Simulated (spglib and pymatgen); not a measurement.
Cs2RbAsF6: cubic, a = 9.5899 Å, b = 9.5899 Å, c = 9.5899 Å, α = 90.00°, β = 90.00°, γ = 90.00°.

Question: Give the spacings of the planes (2 3 -2) and (3 -1 3) and the angle between them.

Answer: d(2 3 -2) = 2.326 Å, d(3 -1 3) = 2.200 Å, angle between normals 99.6°; both lie in the zone [7 -12 -11].

Question: Compute d for (1 2 -2) and (1 2 -1) and their interplanar angle.

Answer: d(1 2 -2) = 3.197 Å, d(1 2 -1) = 3.915 Å, angle between normals 17.7°; both lie in the zone [2 -1 0].

Question: Compute d for (122) and (0 3 -1) and their interplanar angle.

Answer: d(122) = 3.197 Å, d(0 3 -1) = 3.033 Å, angle between normals 65.1°; both lie in the zone [-8 1 3].

The structure is the DFT-relaxed one (GGA, GGA+U or r2SCAN) of Materials Project entry mp-1111968. Worked out with spglib and pymatgen to 0.01 Å.
